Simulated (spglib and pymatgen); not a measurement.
Space group P6₃ (No. 173); a = b = 10.295 Å, c = 6.253 Å, α = β = 90.00°, γ = 120.00°

```json
[
 {"atom": "La", "site": "6c", "symmetry": "1", "x": "0.1369", "y": "0.3963", "z": "0.2458"},
 {"atom": "Be", "site": "2b", "symmetry": "3..", "x": "0.6667", "y": "0.3333", "z": "0.1597"},
 {"atom": "Sb", "site": "2a", "symmetry": "3..", "x": "0.0000", "y": "0.0000", "z": "0.4894"},
 {"atom": "S", "site": "6c", "symmetry": "1", "x": "0.2506", "y": "0.1627", "z": "0.2860"},
 {"atom": "S", "site": "6c", "symmetry": "1", "x": "0.5201", "y": "0.1165", "z": "0.0268"},
 {"atom": "S", "site": "2b", "symmetry": "3..", "x": "0.3333", "y": "0.6667", "z": "0.0069"}
]
```

**Question.** Compute the powder pattern for Cu Kα radiation (λ = 1.54184 Å).

**Answer.** Simulated powder pattern, Cu Kα, λ = 1.54184 Å (kinematic, ideal powder, no thermal factors, no anomalous dispersion; the 30 strongest lines at most, above 1 %, up to 2θ = 90°):

```csv
2θ (°),d (Å),I/Imax (%),hkl
9.92,8.916,40,(1 0 -1 0)
17.32,5.119,57,(1 0 -1 1)
22.37,3.974,46,(1 1 -2 1)
24.52,3.630,53,(2 0 -2 1)
26.45,3.370,100,(1 2 -3 0)+(2 1 -3 0)
28.55,3.127,10,(0002)
30.13,2.966,33,(2 1 -3 1)+(1 2 -3 1)
33.38,2.684,50,(3 0 -3 1)
33.54,2.672,51,(1 1 -2 2)
34.86,2.574,18,(2 2 -4 0)
35.06,2.560,52,(2 0 -2 2)
36.33,2.473,26,(1 3 -4 0)+(3 1 -4 0)
39.18,2.300,43,(3 1 -4 1)+(1 3 -4 1)
39.31,2.292,51,(1 2 -3 2)+(2 1 -3 2)
41.94,2.154,12,(3 0 -3 2)
46.69,1.946,31,(4 1 -5 0)+(1 4 -5 0)
46.73,1.944,26,(3 2 -5 1)+(2 3 -5 1)
46.84,1.940,26,(3 1 -4 2)+(1 3 -4 2)
48.19,1.888,11,(2 0 -2 3)
49.04,1.858,24,(1 4 -5 1)+(4 1 -5 1)
53.54,1.712,13,(3 2 -5 2)+(2 3 -5 2)
54.46,1.685,15,(2 4 -6 0)+(4 2 -6 0)
55.64,1.652,10,(1 4 -5 2)+(4 1 -5 2)
57.86,1.594,14,(3 1 -4 3)+(1 3 -4 3)
59.09,1.563,9.7,(0004)
63.75,1.460,12,(3 2 -5 3)+(2 3 -5 3)
65.40,1.427,14,(4 3 -7 1)+(3 4 -7 1)
65.86,1.418,19,(1 2 -3 4)+(2 1 -3 4)
70.94,1.329,10,(6 1 -7 1)+(1 6 -7 1)
78.49,1.219,13,(4 1 -5 4)+(1 4 -5 4)
```

The structure is the DFT-relaxed one (GGA, GGA+U or r2SCAN) of Materials Project entry mp-1191568. Worked out with spglib and pymatgen to 0.01 Å.
